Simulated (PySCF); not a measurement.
Gas-phase reaction: 3 H₃SiGeH₃ + 3 GeF₄ + SiH₄ = i-Si₄H₁₀ + 6 GeH₂F₂

Computed with PySCF and rigid-rotor harmonic-oscillator thermochemistry at 1 bar. † marks an energy on the PBE0/def2-TZVP geometry and frequencies; other levels use their own. All species are closed-shell singlets. Ge: all electrons, no relativistic terms. GeH₂F₂: computed as isolated molecules; such fragments, hydroxides, amides, oligomers or adducts are transient or little studied in the gas. The harmonic model lacks anharmonicity and excited electronic states, which grow with temperature; levels with a mode under 35 cm⁻¹ are left out. Internal rotation in H₃SiGeH₃, i-Si₄H₁₀ is treated as a harmonic vibration of one conformer, which makes the entropy rough.

| level | ΔE electronic, kJ | ΔH°(298 K), kJ | ΔS°(298 K), J/K | ΔG°(800 K), kJ |
|---|---|---|---|---|
| BLYP/def2-TZVP† | -24 | -19 | 80 | -81 |
| PBE/def2-SVP | -13 | -8 | 73 | -64 |
| PBE/def2-TZVP† | -18 | -12 | 80 | -75 |
| PBE0/def2-TZVP | -4 | 1 | 80 | -61 |
| LDA/def2-TZVP† | -3 | 3 | 80 | -59 |
| ωB97M-V/def2-TZVP† | 2 | 7 | 80 | -55 |
ΔH° is lowest at BLYP/def2-TZVP† and highest at ωB97M-V/def2-TZVP†. No reference value is set beside these.
